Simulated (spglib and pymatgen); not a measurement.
**CuP₄S₃Br structure problem**

The cell below is in an arbitrary setting: basis, origin, orientation and order of atoms are not standard.

```yaml
crystal:
  lattice:
    - [3.85312, -11.12200, 0.00000]
    - [3.85312, 11.12200, 0.00000]
    - [-7.70624, 0.00000, 10.34863]
  atoms:
    - { symbol: Br, position: [0.28249, 0.48476, 0.89814] }
    - { symbol: Br, position: [0.92771, 0.12998, 0.04336] }
    - { symbol: Br, position: [0.98587, 0.07182, 0.54336] }
    - { symbol: Br, position: [0.34065, 0.42660, 0.39814] }
    - { symbol: Cu, position: [0.32993, 0.47404, 0.22075] }
    - { symbol: Cu, position: [0.93843, 0.08254, 0.72075] }
    - { symbol: Cu, position: [0.93843, 0.08254, 0.22075] }
    - { symbol: Cu, position: [0.32993, 0.47404, 0.72075] }
    - { symbol: P, position: [0.73019, 0.11058, 0.43490] }
    - { symbol: P, position: [0.53817, 0.44600, 0.00660] }
    - { symbol: P, position: [0.44872, 0.02185, 0.74980] }
    - { symbol: P, position: [0.87774, 0.59283, 0.24980] }
    - { symbol: P, position: [0.81829, 0.79996, 0.17980] }
    - { symbol: P, position: [0.81964, 0.53473, 0.69170] }
    - { symbol: P, position: [0.36817, 0.67472, 0.67980] }
    - { symbol: P, position: [0.39062, 0.96375, 0.19170] }
    - { symbol: P, position: [0.30189, 0.68228, 0.50660] }
    - { symbol: P, position: [0.53061, 0.51228, 0.17980] }
    - { symbol: P, position: [0.90019, 0.88186, 0.76170] }
    - { symbol: P, position: [0.96647, 0.87430, 0.93490] }
    - { symbol: P, position: [0.45007, 0.75662, 0.26170] }
    - { symbol: P, position: [0.61251, 0.59418, 0.76170] }
    - { symbol: P, position: [0.73775, 0.04430, 0.26170] }
    - { symbol: P, position: [0.65585, 0.96240, 0.67980] }
    - { symbol: S, position: [0.75547, 0.21258, 0.78907] }
    - { symbol: S, position: [0.33653, 0.79364, 0.78907] }
    - { symbol: S, position: [0.66984, 0.39325, 0.04606] }
    - { symbol: S, position: [0.19989, 0.65700, 0.15243] }
    - { symbol: S, position: [0.64953, 0.48064, 0.28907] }
    - { symbol: S, position: [0.06847, 0.89958, 0.28907] }
    - { symbol: S, position: [0.01922, 0.74263, 0.89544] }
    - { symbol: S, position: [0.24914, 0.81395, 0.54606] }
    - { symbol: S, position: [0.93183, 0.76294, 0.65243] }
    - { symbol: S, position: [0.61883, 0.07594, 0.15243] }
    - { symbol: S, position: [0.51289, 0.34400, 0.65243] }
    - { symbol: S, position: [0.59852, 0.16333, 0.39544] }
```

Problem. Determine the space group and list the independent atoms.

Solution. Orthorhombic, point group mmm, Pearson symbol oS72; the primitive cell holds 36 atoms. Sites, in one of the equivalent choices of origin:

Space group Cmce (No. 64); a = 7.7062 Å, b = 22.2440 Å, c = 10.3486 Å, α = 90.00°, β = 90.00°, γ = 90.00°

| atom | site | symmetry | x | y | z |
|---|---|---|---|---|---|
| Cu | 8d | 2.. | 0.3042 | 0.0000 | 0.0000 |
| P | 8f | m.. | 0.0000 | 0.2855 | 0.4709 |
| P | 8f | m.. | 0.0000 | 0.1181 | 0.2142 |
| P | 16g | 1 | 0.1438 | 0.0812 | 0.0410 |
| S | 16g | 1 | 0.2905 | 0.3435 | 0.0683 |
| S | 8f | m.. | 0.0000 | 0.2104 | 0.1747 |
| Br | 8f | m.. | 0.0000 | 0.4709 | 0.1774 |

The structure is the DFT-relaxed one (GGA, GGA+U or r2SCAN) of Materials Project entry mp-1197804. By spglib and pymatgen, symprec 0.01 Å.
